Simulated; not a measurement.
Input file for the program: R-B3LYP/def2-TZVPP on C3H8S (SMILES CCCS).

Input for the program:
```yaml
crystal:
  periodic: [false, false, false]
  atoms:
    - {symbol: C, position_ang: [1.57766860, -0.00809178, 0.19234897]}
    - {symbol: C, position_ang: [0.16398751, -0.53266826, -0.05148192]}
    - {symbol: C, position_ang: [-0.84144528, 0.59594880, -0.23958583]}
    - {symbol: S, position_ang: [-2.54410122, 0.04122132, -0.60509218]}
    - {symbol: H, position_ang: [1.92594610, 0.59263021, -0.65110314]}
    - {symbol: H, position_ang: [2.28288304, -0.82940438, 0.32941344]}
    - {symbol: H, position_ang: [1.61931108, 0.61918454, 1.08585867]}
    - {symbol: H, position_ang: [-0.15029322, -1.15487560, 0.79139992]}
    - {symbol: H, position_ang: [0.14528130, -1.17679194, -0.93339724]}
    - {symbol: H, position_ang: [-0.56929044, 1.21079605, -1.09997559]}
    - {symbol: H, position_ang: [-0.85990136, 1.25366692, 0.63046249]}
    - {symbol: H, position_ang: [-2.75004610, -0.61161585, 0.55115240]}
basis:
  gaussian:
    orbitals: def2-TZVPP
hamiltonian:
  xc: {name: B3LYP}
scf: {lower_state_search: off}
```

Task: What total energy does the run end on?

Result: -517.4122 hartree.
